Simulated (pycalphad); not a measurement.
All values are pycalphad results on the COST 507 light-alloy database (1999) (1 atm), not direct measurements. No gas phase is included, though pure Zn would boil below 1177 °C. The data set is of 1999 and partly superseded. Diffusion is slow at the low end, where real alloys seldom reach equilibrium.

**Question.** How does the equilibrium phase assembly of Cu-61.2Zn (at.%) change on cooling from 1177 °C to 77 °C?

**Answer.** 
```json
[
 {"T (°C)": "832.9", "phases above": "liquid", "phases below": "CUZN_GAMMA + liquid"},
 {"T (°C)": "823.9", "phases above": "CUZN_GAMMA + liquid", "phases below": "CUZN_GAMMA"},
 {"T (°C)": "89.7", "phases above": "CUZN_GAMMA", "phases below": "ordered bcc (B2) + CUZN_GAMMA"}
]
```
Changes were sought between steps of 25 K, so a narrower field can be missed.

Database names, with the compositions (at.%) that they take in these runs: CUZN_GAMMA: Zn 61 Cu 39.
